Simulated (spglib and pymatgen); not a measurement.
Space group Pnma (No. 62); a = 5.727 Å, b = 3.443 Å, c = 10.820 Å, α = β = γ = 90.00°

| atom | site | symmetry | x | y | z |
|---|---|---|---|---|---|
| Gd | 4c | .m. | 0.0850 | 0.2500 | 0.1385 |
| Mo | 4c | .m. | 0.0936 | 0.7500 | 0.3913 |
| C | 4c | .m. | 0.1585 | 0.2500 | 0.7521 |
| C | 4c | .m. | 0.2186 | 0.2500 | 0.4813 |

Task: How many optical modes are there at Γ, of which symmetry, and which show in IR and Raman spectra?

Result: Point group mmm, 16 atoms in the primitive cell, 48 modes. Γ = 8Ag + 4B1g + 8B2g + 4B3g + 4Au + 8B1u + 4B2u + 8B3u. Acoustic: B1u + B2u + B3u. IR active: 7B1u + 3B2u + 7B3u. Raman active: 8Ag + 4B1g + 8B2g + 4B3g. Silent: 4Au. (Labels as in phonopy's character tables, standard setting.)

The structure is the DFT-relaxed one (GGA, GGA+U or r2SCAN) of Materials Project entry mp-1106263. Worked out with spglib and pymatgen to 0.01 Å.
